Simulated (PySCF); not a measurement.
Worked example: chemical shift, span and skew from a shielding tensor

hydroxy(silylmethyl)silane (CH8OSi2), SMILES O[SiH2]C[SiH3]. Atoms are numbered in the order given.

```xyz
12

O      2.4973     0.5274     0.2015
Si     0.8490     0.6474     0.4452
C     -0.1273    -0.5953    -0.5674
Si    -1.9819    -0.6412    -0.2379
H      2.8299     0.8087    -0.6581
H      0.3563     2.0223     0.1075
H      0.6495     0.3815     1.8955
H      0.0233    -0.3898    -1.6437
H      0.2857    -1.6031    -0.3766
H     -2.2502    -0.9870     1.1911
H     -2.6511    -1.6592    -1.1041
H     -2.5970     0.6919    -0.5208
```
Charge 0, spin multiplicity 1.

Geometry: r2SCAN-D4/def2-SVP. The values are those of a single conformer.

GIAO shieldings from PBE0/pcSseg-1 run with PySCF, non-relativistic, no solvent. The symmetric part of the tensor of Si2 has the principal values 300.6, 364.5, 421.5 ppm. The same nucleus in TMS has σ = 352.7 ppm at this level (PySCF, at its B3LYP-D3(BJ)/def2-TZVP geometry).

Work out the isotropic shielding, the ²⁹Si shift against TMS, the span and the skew.


σ(iso) = (σ11 + σ22 + σ33)/3 = 362.2 ppm. δ = σ(ref) − σ(iso) = 352.7 − (362.2) = -9.5 ppm.
Span Ω = σ33 − σ11 = 120.9 ppm. Skew κ = 3(σ(iso) − σ22)/Ω = -0.06. Tumbling in solution averages the tensor to δ; in a static solid the shielding alone would spread this spin-1/2 line over Ω.
